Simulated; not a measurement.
The structure below was handed to an optimiser as a first guess. [C2H6ClGe]+, multiplicity 1.

```xyz
10

C     -1.7389    -0.5242     0.0381
Ge    -0.0909     0.5545    -0.0596
C      1.8233    -0.0644     0.0193
Cl    -0.3179     2.5777    -0.2281
H     -2.1009    -0.4988     1.0624
H     -1.5312    -1.5524    -0.2361
H     -2.5072    -0.0731    -0.6410
H      2.3473     0.4529    -0.7843
H      2.2324     0.2664     0.9348
H      1.8840    -1.1386    -0.1055
```
Charge +1, spin multiplicity 1.

Question: Does this structure survive relaxation with PBE0/def2-TZVP, unrestricted, and what comes out?

Answer: After 23 energy evaluations the energy has fallen by 3.95 kcal/mol and the intended bonds are there. The end point (C2): very flat minimum (lowest mode 14 cm⁻¹; its symmetry is not resolved).

Final geometry:
```xyz
10

C     -1.6793    -0.5160     0.0012
Ge    -0.0675     0.5060     0.0148
C      1.7556    -0.0577    -0.0191
Cl    -0.3412     2.5627     0.0775
H     -2.1868    -0.3568     0.9578
H     -1.4596    -1.5736    -0.1413
H     -2.3244    -0.1370    -0.7954
H      2.2006     0.2967    -0.9541
H      2.2816     0.4189     0.8120
H      1.8209    -1.1433     0.0465
```

No other multiplicity that converged ends lower. At the end point <S²> = 0.00. Bonds are judged by distance (1.2 times the sum of covalent radii, 1.32 for bridging hydrogen, 1.5 where pieces are held stiffly; atoms across a flat four-ring of two O, N, S or halogen bridges, and doubly bridged s-block atoms, are not joined).
